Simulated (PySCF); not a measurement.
Gas-phase reaction: 2 AlCl3.NH3 + AlH3.NH3 + 2 N → 3 AlCl2NH2 + 2 NH3

Method: PySCF energies (xtb for GFN2) plus ideal-gas RRHO corrections (1 bar). † marks an energy on the PBE0/def2-TZVP geometry and frequencies; other levels use their own. CCSD(T) freezes the core. 6-31G* has spherical d functions here. Open shells (unrestricted): N (multiplicity 4); the rest are closed-shell singlets. GFN2 has no spin-polarisation term. B3LYP is the form with VWN-RPA correlation. Adducts (AlCl3.NH3, AlH3.NH3) have no counterpoise correction, and HF, PBE, BLYP, B3LYP and PBE0 lack dispersion. AlH3.NH3, AlCl2NH2: computed as isolated molecules; such fragments, hydroxides, amides, oligomers or adducts are transient or little studied in the gas. CCSD(T) isn't extrapolated to the basis-set limit. The harmonic model lacks anharmonicity and excited electronic states, which grow with temperature; levels with a mode under 35 cm⁻¹ are left out. Soft modes under 120 cm⁻¹ make the harmonic entropy rough for AlCl3.NH3.

ΔH° and ΔS° at 298 K: B3LYP/6-31G* -800 kJ, 26 J/K; B3LYP/def2-TZVP† -927 kJ, 33 J/K; CCSD(T)/def2-SVP† -698 kJ, 33 J/K; GFN2-xTB -1563 kJ, 12 J/K.

With the heat capacities included, give log10 K (1 bar) at 500, 800, 1200, 1800, 2000 K from B3LYP/6-31G*, B3LYP/def2-TZVP†, CCSD(T)/def2-SVP†, GFN2-xTB.


| T (K) | B3LYP/6-31G* | B3LYP/def2-TZVP† | CCSD(T)/def2-SVP† | GFN2-xTB |
|---|---|---|---|---|
| 500 | 84.8 | 98.5 | 74.6 | 163.8 |
| 800 | 53.2 | 61.9 | 46.9 | 102.1 |
| 1200 | 35.5 | 41.3 | 31.4 | 67.6 |
| 1800 | 23.4 | 27.4 | 20.7 | 44.3 |
| 2000 | 20.9 | 24.6 | 18.6 | 39.6 |
